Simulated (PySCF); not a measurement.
Gas-phase reaction: InH3 + 3 Cl + N → InCl3.NH3

Energies from PySCF, thermal terms from the rigid-rotor harmonic-oscillator model, ideal gas at 1 bar. † marks an energy on the PBE0/def2-TZVP geometry and frequencies. CCSD(T) freezes the core. Open shells (unrestricted): Cl (multiplicity 2, electronic degeneracy 6), N (multiplicity 4); the rest are closed-shell singlets. Spin-orbit splitting is ignored; it lowers the true energy and changes the entropy of Cl. B3LYP is the form with VWN-RPA correlation. In: scalar-relativistic def2 core potential, no spin-orbit coupling. Adducts (InCl3.NH3) have no counterpoise correction, and HF, PBE, BLYP, B3LYP and PBE0 lack dispersion. InH3, InCl3.NH3: computed as isolated molecules; such fragments, hydroxides, amides, oligomers or adducts are transient or little studied in the gas. CCSD(T) isn't extrapolated to the basis-set limit. The harmonic model lacks anharmonicity and excited electronic states, which grow with temperature; levels with a mode under 35 cm⁻¹ are left out. Soft modes under 120 cm⁻¹ make the harmonic entropy rough for InCl3.NH3.

ΔH° and ΔS° at 298 K: B3LYP/def2-TZVP† -1511 kJ, -479 J/K; BLYP/def2-TZVP† -1506 kJ, -479 J/K; CCSD(T)/def2-SVP† -1446 kJ, -479 J/K; M06-2X/def2-TZVP† -1617 kJ, -479 J/K; PBE/def2-TZVP† -1604 kJ, -479 J/K; PBE0/def2-SVP† -1573 kJ, -479 J/K.

### Question
With the heat capacities included, give log10 K (1 bar) at 500, 600, 1200, 1800, 2500 K from B3LYP/def2-TZVP†, BLYP/def2-TZVP†, CCSD(T)/def2-SVP†, M06-2X/def2-TZVP†, PBE/def2-TZVP†, PBE0/def2-SVP†.

### Answer
```tsv
T (K)	B3LYP/def2-TZVP†	BLYP/def2-TZVP†	CCSD(T)/def2-SVP†	M06-2X/def2-TZVP†	PBE/def2-TZVP†	PBE0/def2-SVP†
500	132.8	132.2	126.1	143.8	142.6	139.3
600	106.5	106.0	100.8	115.6	114.6	111.9
1200	40.5	40.3	37.7	45.1	44.6	43.3
1800	18.6	18.4	16.7	21.6	21.3	20.4
2500	6.3	6.2	4.9	8.5	8.2	7.6
```
